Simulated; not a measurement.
DFT, PBE, plane waves, the program's default PAW files: Cs2KZrOF5, atoms displaced (from the phase in space group 107, mp-40143) (OF5KZrCs2), 10 atoms. Basis and mesh were picked for this test and aren't claimed converged.

```yaml
cell: 6.71, 6.71, 6.71 Å; 120.3, 120.3, 89.5°
distance_to_the_nearest_atom: 1.93 to 3.28 Å
task: single point
k mesh: 4×4×4
hamiltonian.xc: pbe
kind_of_files: paw
scf.occupations.method: fermi_dirac
scf.occupations.width: 0.05 eV
output.forces: true
binding of workers (--pin): off
k-point pools (--kpoint-pools): 1
memory maximum (--max-ram): 8GiB
accuracy: medium (default)
basis.precision: auto (default)
basis.xc_grid: 2 (default)
scf.mixing.algorithm: auto (default)
scf.mixing.preconditioner: auto (default)
scf.convergence.dr2_threshold: 2.12496e-07 (default)
scf.lower_state_search: light (default)
k-points after symmetry: 36
bands_at_the_start: 50
electrons: 80
plane waves at Γ: 4175
cutoff (eV): 420
FFT grid: 45×45×45
symmetry_operations: 1
```

One run each.

All on 4 threads. Base settings, kept where nothing else is said: scf.eigensolver.kind = auto (default), scf.eigensolver.mixed_precision = false (default), scf.eigensolver.cushion = auto (default), scf.eigensolver.full_accuracy = false (default), scf.algorithm = auto (default) (scf.eigensolver.max_subspace_factor, scf.eigensolver.real_solve not set). The settings tried:
- scf.eigensolver.kind = davidson, scf.eigensolver.cushion = true
- scf.eigensolver.kind = davidson, scf.eigensolver.mixed_precision = true
- scf.eigensolver.kind = davidson
- scf.eigensolver.mixed_precision = true
- scf.algorithm = direct_min
- scf.eigensolver.full_accuracy = true
- scf.eigensolver.real_solve = false
- scf.eigensolver.kind = davidson, scf.eigensolver.max_subspace_factor = 6
- scf.algorithm = density_mixing
- scf.eigensolver.kind = davidson, scf.eigensolver.max_subspace_factor = 2
- the base settings

Q: Which settings need the fewest applications of H to a band, which the most, and do any fail to converge?

A: Fewest applications of H to a band, with those close behind: scf.eigensolver.real_solve = false (29220); the base settings (29359); scf.algorithm = density_mixing (29359). Most among those that reach the base run's result: scf.algorithm = direct_min (97884). All converged.

```tsv
setting	applications of H to a band	SCF iterations (all cycles of the run, searches included)	end
scf.eigensolver.real_solve = false	29220	7	converged
the base settings	29359	7	converged
scf.algorithm = density_mixing	29359	7	converged
scf.eigensolver.kind = davidson, scf.eigensolver.max_subspace_factor = 6	41971	7	converged
scf.eigensolver.kind = davidson, scf.eigensolver.cushion = true	42372	7	converged
scf.eigensolver.kind = davidson	47613	8	converged
scf.eigensolver.kind = davidson, scf.eigensolver.mixed_precision = true	48073	8	converged
scf.eigensolver.mixed_precision = true	48073	8	converged
scf.eigensolver.kind = davidson, scf.eigensolver.max_subspace_factor = 2	52852	8	converged
scf.eigensolver.full_accuracy = true	65801	7	converged
scf.algorithm = direct_min	97884	7	converged
```

An iteration's cost differs between solvers, so these counts don't give the time.

Keys are those of the program.
